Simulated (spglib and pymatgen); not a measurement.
The cell below is in an arbitrary setting: basis, origin, orientation and order of atoms are not standard.

```
CELL_PARAMETERS angstrom
      3.88653     2.99236     1.94820
     -4.36120     1.92910    -3.79450
     -0.77391     4.98262     3.42262
ATOMIC_POSITIONS crystal
  Hg 0.28027 0.07945 0.14394
  Hg 0.28027 0.57945 0.64394
  Hg 0.28027 0.57945 0.14394
  Hg 0.28027 0.07945 0.64394
  Ni 0.78027 0.57945 0.64394
```

Question: Find the space group, the conventional cell and the occupied Wyckoff positions.

Answer: Cubic, point group m-3m, Pearson symbol cI10; the primitive cell holds 5 atoms. Sites, in one of the equivalent choices of origin:

Space group Im-3m (No. 229); a = 6.094 Å, b = 6.094 Å, c = 6.094 Å, α = 90.00°, β = 90.00°, γ = 90.00°

```json
[
 {"atom": "Ni", "site": "2a", "symmetry": "m-3m", "x": "0.0000", "y": "0.0000", "z": "0.0000"},
 {"atom": "Hg", "site": "8c", "symmetry": ".-3m", "x": "0.2500", "y": "0.2500", "z": "0.2500"}
]
```

Coordinates from mp-570835 of the Materials Project (computed, not measured). Analysis: spglib and pymatgen, 0.01 Å.
